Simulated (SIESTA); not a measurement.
SIESTA 5.4.2, DFT, PBE, numerical atomic orbitals DZP, PseudoDojo PBE standard norm-conserving (rewritten from UPF to PSML): BaBrCl, supercell, atoms displaced (from the phase in space group 62, mp-1012551) (Cl4Br4Ba4), 12 atoms. Basis and mesh were picked for this test and aren't claimed converged.

| Property | Value |
|---|---|
| cell | 8.26, 4.85, 9.58 Å; 90, 90, 90° |
| distance to the nearest atom | 3.07 to 3.42 Å |
| task | scf |
| k mesh | 2×4×2 |
| PAO.BasisSize | DZP |
| PAO.EnergyShift | 0.01 Ry |
| MeshCutoff | 300 Ry |
| ElectronicTemperature | 300 K |
| MaxSCFIterations | 200 |
| SCF.DM.Tolerance | 0.0001 |
| Diag.ParallelOverK | true |
| SolutionMethod | diagon (default) |
| Diag.Algorithm | Divide-and-Conquer (default) |
| SCF.H.Tolerance | 0.001 eV (default) |
| k-points | 12 |
| basis orbitals | 140 |
| electrons | 96 |
| real-space mesh | 90×54×100 |

Settings of this run: SCF.Mixer.Method = linear, SCF.Mixer.Weight = 0.25, SCF.Mixer.History = 6, SCF.Mix = Hamiltonian, SCF.Mix.First = true, SCF.Mixer.Restart = 0; 2 ranks.

```tsv
iteration	FreeEng (eV)	dDmax	dHmax (eV)
1	-6560.909895	1.595596	2.570965
2	-6561.498487	0.054792	1.656522
3	-6561.689969	0.026593	1.085281
4	-6561.756558	0.015706	0.719876
5	-6561.781613	0.010434	0.481920
6	-6561.791776	0.007025	0.324856
7	-6561.796163	0.004777	0.220122
8	-6561.798145	0.003273	0.149738
9	-6561.799071	0.002255	0.102159
10	-6561.799514	0.001561	0.069848
11	-6561.799728	0.001085	0.047832
12	-6561.799834	0.000756	0.032791
13	-6561.799886	0.000528	0.022495
14	-6561.799913	0.000370	0.015438
15	-6561.799926	0.000284	0.010596
16	-6561.799933	0.000223	0.007272
17	-6561.799936	0.000174	0.004989
18	-6561.799938	0.000136	0.003422
19	-6561.799939	0.000106	0.002345
20	-6561.799939	0.000082	0.001606
21	-6561.799940	0.000064	0.001098
22	-6561.799940	0.000050	0.000750
```

It converged after 22 SCF iterations.

Problem. Which change of one setting makes this cycle converge in far fewer steps?

Solution. One answer among several that fit: SCF.Mixer.Method = Pulay (9 SCF iterations) or SCF.Mixer.Method = Broyden (11 SCF iterations), all else kept. The first change moves the result by: energy equal as printed, forces (largest component) 0.046 meV/Å, pressure under 0.001 GPa. Counts are of single runs.
